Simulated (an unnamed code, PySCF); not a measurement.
Caution: the restricted solution is unstable towards spin-unrestricted or complex orbitals, so a lower solution exists and this singlet may not be the ground state. This singlet lies 0.23 eV below the relaxed triplet at the level frozen-core CCSD(T)/aug-cc-pVTZ // PBE0-D3(BJ)/def2-TZVPD (unnamed code); other levels give the other order.

Cartesian coordinates (Å):
SMILES: [F][Al-][AlH2]
```xyz
5

F      2.9668     0.0265    -0.2931
Al     1.5108    -0.0339     0.5835
Al    -0.9071     0.0243    -0.4308
H     -1.7871     1.2921     0.1523
H     -1.7834    -1.3091    -0.0118
```
Charge -1, spin multiplicity 1.

**Question.** What total energy and HOMO does PBE0-D3(BJ)/def2-TZVPD in PySCF 2.14.0 give?

**Answer.** 
| Item | Value |
|---|---|
| total energy | -585.7070 Ha |
| HOMO | -0.07 eV |
